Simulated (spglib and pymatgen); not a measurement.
**LiGeRhO$_{4}$ in Imma**

Space group Imma (No. 74); a = 5.866 Å, b = 6.149 Å, c = 8.468 Å, α = β = γ = 90.00°

| atom | site | symmetry | x | y | z |
|---|---|---|---|---|---|
| Li | 4e | mm2 | 0.0000 | 0.7500 | 0.1243 |
| Ge | 4c | .2/m. | 0.2500 | 0.2500 | 0.2500 |
| Rh | 4b | 2/m.. | 0.0000 | 0.0000 | 0.5000 |
| O | 8h | m.. | 0.0000 | 0.0346 | 0.2560 |
| O | 8i | .m. | 0.2677 | 0.2500 | 0.0246 |

Question: How many optical modes are there at Γ, of which symmetry, and which show in IR and Raman spectra?

Answer: Point group mmm, 14 atoms in the primitive cell, 42 modes. Γ = 5Ag + 2B1g + 4B2g + 4B3g + 4Au + 9B1u + 7B2u + 7B3u. Acoustic: B1u + B2u + B3u. IR active: 8B1u + 6B2u + 6B3u. Raman active: 5Ag + 2B1g + 4B2g + 4B3g. Silent: 4Au. (Labels as in phonopy's character tables, standard setting.)

Structure: Materials Project mp-1222349, relaxed with DFT. By spglib and pymatgen, symprec 0.01 Å.
